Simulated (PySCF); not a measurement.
Si(F)2(Br)(Me) (CH3BrF2Si), SMILES [Si](F)(Br)(C)F. Atoms are numbered in the order given.

```xyz
8

C     -1.5803    -1.6151     0.0000
Si     0.0689    -0.8044     0.0000
F      0.9274    -1.2500     1.2896
F      0.9274    -1.2500    -1.2896
Br    -0.0686     1.3947     0.0000
H     -2.1557    -1.3255     0.8922
H     -2.1557    -1.3255    -0.8922
H     -1.4627    -2.7105     0.0000
```
Charge 0, spin multiplicity 1.

Coordinates come from a r2SCAN-D4/def2-SVP optimisation.

All values below come from CAM-B3LYP/def2-TZVP (PySCF).

Isolated molecule, no solvent.

**Question.** Estimate the frontier levels, gap, dipole moment and polarisability. (An estimate is asked for; the answer gives what the named calculation found.)

**Answer.** 
The highest occupied level is -10.33 eV, the lowest empty level is 1.37 eV and the orbital gap comes out as 11.70 eV. The dipole moment is 2.39 D and the quadrupole, principal values (traceless, Buckingham form, about the centre of nuclear charge) is -3.57, -3.50, 7.07 D·Å. The mean static polarisability is 52.1 bohr³ (7.72 Å³). The polarisability, principal values is 44.6, 48.1, 63.6 bohr³.
